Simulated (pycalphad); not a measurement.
CALPHAD calculation (pycalphad, COST 507 light-alloy database (1999)), 1 atm. The data set is of 1999 and partly superseded. Not assessed as a whole: an extrapolation from subsystems, which can miss ternary compounds. Kinetics are ignored, which matters at the lower temperatures.

Al-6.6Cu-0.93Li-1.04Mg (at.%): equilibrium cooling sequence

```csv
T (K),phases above,phases below
889.4,LIQUID,FCC_A1 + LIQUID
807.5,FCC_A1 + LIQUID,ALCU_THETA + FCC_A1 + LIQUID
797.0,ALCU_THETA + FCC_A1 + LIQUID,ALCU_THETA + FCC_A1
702.4,ALCU_THETA + FCC_A1,ALCULI_TB + ALCU_THETA + FCC_A1
655.2,ALCULI_TB + ALCU_THETA + FCC_A1,ALCULI_TB + ALCU_THETA + FCC_A1 + SPHASE
```

Changes were sought between steps of 40 K, so a narrower field can be missed.

Database names, with the compositions (at.%) that they take in these runs: ALCU_THETA: Al 67 Cu 32; ALCULI_TB: Al 60 Cu 32 Li 8; SPHASE: Al 50 Cu 25 Mg 25. FCC_A1 is fcc.
